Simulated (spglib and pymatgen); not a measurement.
Simulated powder pattern, Cu Kα, λ = 1.54184 Å (kinematic, ideal powder, no thermal factors, no anomalous dispersion; the 14 strongest lines at most, above 1 %, up to 2θ = 90°):

```
2θ (°)  I/Imax (%)
------  ----------
23.10           33
32.90           27
40.59          100
47.22           47
53.20           13
58.74          9.3
68.99           29
73.84          5.7
78.57          3.9
83.23           34
87.84           10
```

Task: Pick the candidate that matches the pattern.
A. LiPd3, Pm-3m (No. 221), a = b = c = 3.8500 Å, α = β = γ = 90.00°
B. GePd2, P-62m (No. 189), a = b = 6.6931 Å, c = 3.4979 Å, α = β = 90.00°, γ = 120.00°
C. PdCl2, P2/m (No. 10), a = 4.3703 Å, b = 3.4202 Å, c = 11.8752 Å, α = γ = 90.00°, β = 93.16°
D. LiPd, Pm-3m (No. 221), a = b = c = 2.9597 Å, α = β = γ = 90.00°

Result: A, LiPd3, Pm-3m (No. 221), a = b = c = 3.8500 Å, α = β = γ = 90.00°

Other candidates: PdCl2, DFT-relaxed, Materials Project mp-1018888; LiPd, DFT-relaxed, Materials Project mp-2743; GePd2, DFT-relaxed, Materials Project mp-423.

Structure: Materials Project mp-861936, relaxed with DFT. (spglib and pymatgen; tolerance 0.01 Å.)
